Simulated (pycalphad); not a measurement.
Effect of Mn content in Al-Mn-Fe

All values are pycalphad results on the COST 507 light-alloy database (1999) (1 atm), not direct measurements. The data set is of 1999 and partly superseded. Amounts are mole fractions of atoms.

```csv
alloy,liquidus (K),first solid,solidus (K),phases at 875 K
Al-7.99Mn-5.267Fe (wt.%),1127,AL13FE4,929,"fcc 0.52, AL6MN 0.48"
Al-11.74Mn-5.162Fe (wt.%),1146,AL13FE4,930,"AL6MN 0.63, fcc 0.37"
Al-28.49Mn-4.694Fe (wt.%),1289,AL8MN5_D810,1023,"AL4MN 0.92, AL6MN 0.08"
```

Database names, with the compositions (at.%) that they take in these runs: AL13FE4: Al 76 Fe 14-20 Mn 4-10; AL4MN: Al 80 Mn 17-19 Fe 1-3; AL6MN: Al 86 Mn 9-13 Fe 1-6; AL8MN5_D810: Al 70-75 Mn 20-23 Fe 4-6.
